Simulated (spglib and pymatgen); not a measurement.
Hf3TePb4O13: a form to analyse

This cell was written in a non-standard basis with a shifted origin.

```
Hf3TePb4O13
1.0
   -4.15889   -10.89275    -6.19668
    4.23767    12.43961    -1.28277
    0.78084    -7.43138    -1.52869
Hf O Pb Te
3 13 4 1
Cartesian
  1.49776   2.31451  -3.50958
 -2.70040  -9.34928  -5.97813
 -0.61208  -3.90905  -2.87493
 -0.11320  -1.88427  -2.45092
  2.95950   0.97407  -4.17897
  0.21232   0.05564  -0.61593
 -1.10486  -5.91974  -3.29596
  2.76274   4.01920  -3.65891
  0.80258  -4.40466  -1.44792
 -1.75366  -5.16818  -7.04745
  2.27392   2.08568  -1.60473
 -1.44582  -7.84893  -5.13942
  0.68815   2.55036  -5.42543
  0.83318  -3.80394  -4.35257
 -1.24689 -10.85136  -5.86591
  0.24121   0.62295  -3.35902
 -0.58446  -3.14239  -6.61617
  1.89487  -1.39277  -4.28011
 -0.18172  -6.84113  -7.37688
 -2.30345 -13.05972  -6.73333
 -0.22517  -7.61720  -3.63775
```

**Question.** Find the space group, the conventional cell and the occupied Wyckoff positions.

**Answer.** Trigonal, point group 3m, Pearson symbol hR21; the primitive cell holds 21 atoms. Sites, in one of the equivalent choices of origin:

Space group R3m, hexagonal axes (No. 160); a = 7.638 Å, b = 7.638 Å, c = 18.669 Å, α = 90.00°, β = 90.00°, γ = 120.00°

```json
[
 {"atom": "Hf", "site": "9b", "symmetry": ".m", "x": "0.5005", "y": "0.0010", "z": "0.0000"},
 {"atom": "Te", "site": "3a", "symmetry": "3m", "x": "0.0000", "y": "0.0000", "z": "0.5003"},
 {"atom": "Pb", "site": "9b", "symmetry": ".m", "x": "0.3330", "y": "0.1665", "z": "0.1672"},
 {"atom": "Pb", "site": "3a", "symmetry": "3m", "x": "0.0000", "y": "0.0000", "z": "0.9994"},
 {"atom": "O", "site": "9b", "symmetry": ".m", "x": "0.2647", "y": "0.1323", "z": "0.3042"},
 {"atom": "O", "site": "9b", "symmetry": ".m", "x": "0.0870", "y": "0.5435", "z": "0.1097"},
 {"atom": "O", "site": "9b", "symmetry": ".m", "x": "0.4078", "y": "0.2039", "z": "0.0285"},
 {"atom": "O", "site": "9b", "symmetry": ".m", "x": "0.2111", "y": "0.4222", "z": "0.2246"},
 {"atom": "O", "site": "3a", "symmetry": "3m", "x": "0.0000", "y": "0.0000", "z": "0.8720"}
]
```

Coordinates from mp-1224517 of the Materials Project (computed, not measured). Worked out with spglib and pymatgen to 0.01 Å.
